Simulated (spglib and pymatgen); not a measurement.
## Cs3VS4 structure problem

```cif
data_Cs12S16V4
_chemical_formula_sum 'Cs12 V4 S16'
_space_group_name_H-M_alt 'Pnma'
_space_group_IT_number 62
_space_group_name_Hall '-P 2ac 2n'
_cell_length_a 9.81626
_cell_length_b 11.59974
_cell_length_c 9.81315
_cell_angle_alpha 90.000
_cell_angle_beta 90.000
_cell_angle_gamma 90.000
loop_
_atom_site_label
_atom_site_type_symbol
_atom_site_symmetry_multiplicity
_atom_site_Wyckoff_symbol
_atom_site_fract_x
_atom_site_fract_y
_atom_site_fract_z
_atom_site_occupancy
Cs1 Cs 8 d 0.04427 0.04017 0.29184 1
Cs2 Cs 4 c 0.15080 0.75000 0.08847 1
V1 V 4 c 0.27737 0.25000 0.01785 1
S1 S 8 d 0.17218 0.09669 0.95328 1
S2 S 4 c 0.01869 0.75000 0.43474 1
S3 S 4 c 0.28934 0.25000 0.23686 1
```

List the strongest reflections for Fe Kα radiation (λ = 1.93735 Å).

Simulated powder pattern, Fe Kα, λ = 1.93735 Å (kinematic, ideal powder, no thermal factors, no anomalous dispersion; the 30 strongest lines at most, above 1 %, up to 2θ = 90°):

| 2θ (°) | d (Å) | I/Imax (%) | hkl |
|---|---|---|---|
| 24.75 | 4.520 | 10 | (210) |
| 25.14 | 4.450 | 9.6 | (121) |
| 25.50 | 4.390 | 29 | (201)+(102) |
| 27.30 | 4.105 | 15 | (112)+(211) |
| 29.97 | 3.746 | 100 | (022)+(220) |
| 31.24 | 3.597 | 23 | (031) |
| 32.14 | 3.500 | 31 | (122)+(221) |
| 32.42 | 3.470 | 31 | (202) |
| 35.84 | 3.148 | 28 | (013) |
| 36.37 | 3.104 | 20 | (301) |
| 36.38 | 3.103 | 12 | (103) |
| 37.20 | 3.037 | 39 | (230) |
| 37.97 | 2.978 | 20 | (222) |
| 39.01 | 2.901 | 25 | (231)+(132) |
| 39.03 | 2.900 | 19 | (040) |
| 41.47 | 2.736 | 20 | (123) |
| 42.88 | 2.650 | 11 | (312) |
| 46.30 | 2.464 | 28 | (223)+(322) |
| 47.20 | 2.420 | 12 | (241)+(142) |
| 48.02 | 2.381 | 11 | (401) |
| 51.59 | 2.226 | 12 | (332)+(233) |
| 52.19 | 2.202 | 13 | (421) |
| 56.36 | 2.051 | 15 | (251)+(152) |
| 60.07 | 1.935 | 9.1 | (314)+(413) |
| 60.44 | 1.925 | 9.2 | (105) |
| 60.99 | 1.909 | 8.9 | (432) |
| 61.58 | 1.892 | 12 | (053) |
| 68.40 | 1.723 | 8.5 | (531) |
| 73.64 | 1.616 | 11 | (325) |
| 81.63 | 1.482 | 9.0 | (524) |

Structure: Materials Project mp-1200171, relaxed with DFT. (spglib and pymatgen; tolerance 0.01 Å.)
